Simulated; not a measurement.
**Habitual settings against a tight run: SrCrF₆ (P1, 8 atoms in the cell)**

Self-consistent single point.

```
SrCrF6
1.0
    3.55335     2.05153     2.27285
   -3.55335     2.05153     2.27285
    0.00000    -4.10306     2.27285
Sr Cr F
1 1 6
Direct
  0.50136   0.50023   0.49816
  0.99588   0.99725   0.98545
  0.72485   0.08026   0.71872
  0.27575   0.91404   0.29696
  0.71437   0.72246   0.06803
  0.28012   0.28332   0.93106
  0.08235   0.71979   0.72091
  0.92532   0.28265   0.28070
```
Moments meant for the start (each program seeds them in its own way; μB, in the order of the atoms Sr Cr F F F F F F): 0.0 3.0 0.0 0.0 0.0 0.0 0.0 0.0.

Computed with PBEsol, default PAW files made with PBE (plane waves).

Base settings: basis.ecutwfc = 420 eV; kpoints.mp_grid.grid = 4 4 4; hamiltonian.xc = pbesol; hamiltonian.pseudopotentials = {kind: paw} (the program's default PAW files); magnetization.spin_polarized = true; scf.occupations.method = fermi_dirac; scf.occupations.width = 0.1 eV.

Tight run (finer mesh or higher cutoff; not a proven limit): basis.ecutwfc: 420 eV → 590 eV; kpoints.mp_grid.grid: 4 4 4 → 6 6 6; scf.convergence.dr2_threshold: default (1e-07 eV) → 1e-09 eV. It gave Fermi level (on the code's own zero) 5.55 eV; pressure -1.56 GPa; largest force (vector length) 2.483 eV/Å; size of the cell's spin moment 2.00 μB.

Quick runs, as changes from the base:
- A: the base itself
- B: basis.ecutwfc: 420 eV → 210 eV; kpoints.mp_grid.grid: 4 4 4 → 2 2 2; scf.occupations.method: fermi_dirac → cold; scf.occupations.width: 0.1 eV → 0.272 eV
- C: basis.ecutwfc: 420 eV → 210 eV; scf.occupations.method: fermi_dirac → gaussian; scf.occupations.width: 0.1 eV → 0.272 eV; scf.convergence.dr2_threshold: default (1e-07 eV) → 0.001 eV
- D: basis.ecutwfc: 420 eV → 335 eV; kpoints.mp_grid.grid: 4 4 4 → 6 6 6

Energies are extrapolated to zero smearing width, which holds to low order in the width alone.

Dashes: time of B, C, under 30 s.

The count of work is k-points × plane waves × bands × iterations; it is no time. Core times come from one kind of shared machine and are given to one figure; runs under 30 s give none.

Pressures in the table are the program's without its Pulay estimate, at a fixed set of plane waves; the tight run's value above holds the estimate.

The starting cell comes from a database of computed structures (which also holds hypothetical and non-ambient phases and stackings), without a prior relaxation at this level. Its atoms were displaced at random from the sites of space group no. 166. With one magnetic atom in the cell only a parallel order is possible. In the base run, forces exceed 1 eV/Å. Without a gap this mesh is coarse (it stands for a supercell whose shortest vector is 19 Å).

```tsv
run	energy less tight (meV/atom)	pressure less tight (GPa)	largest miss in a force vector (eV/Å)	count of work / tight	core time / tight (rough)
A	4.7	-0.75	0.003	0.16	0.2
B	7128.6	-331.83	2.024	0.015	–
C	7037.4	-328.76	2.095	0.037	–
D	166.5	-17.40	0.085	0.35	0.4
```

Among the runs at the tight run's level, the energy misses run from 4.7 to 7128.6 meV/atom.

Left out of this page: 2 runs of the series outside the window shown, repeating another row's setting, or not comparable.

Keys are those of the program.
